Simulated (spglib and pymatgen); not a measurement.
Space group Pnma (No. 62); a = 7.236 Å, b = 4.549 Å, c = 8.198 Å, α = β = γ = 90.00°

```
atom  site  symmetry       x       y       z
----  ----  --------  ------  ------  ------
Yb      4c       .m.  0.0285  0.2500  0.6820
Sn      4c       .m.  0.1575  0.2500  0.0649
Pd      4c       .m.  0.2746  0.2500  0.3805
```

Q: Generate every atomic position in the conventional cell.

A: 12 atoms, in fractional coordinates:

```tsv
atom	x	y	z
Yb	0.0285	0.2500	0.6820
Yb	0.4715	0.7500	0.1820
Yb	0.5285	0.2500	0.8180
Yb	0.9715	0.7500	0.3180
Sn	0.1575	0.2500	0.0649
Sn	0.3425	0.7500	0.5649
Sn	0.6575	0.2500	0.4351
Sn	0.8425	0.7500	0.9351
Pd	0.2254	0.7500	0.8805
Pd	0.2746	0.2500	0.3805
Pd	0.7254	0.7500	0.6195
Pd	0.7746	0.2500	0.1195
```

The structure is the DFT-relaxed one (GGA, GGA+U or r2SCAN) of Materials Project entry mp-3204. (spglib and pymatgen; tolerance 0.01 Å.)
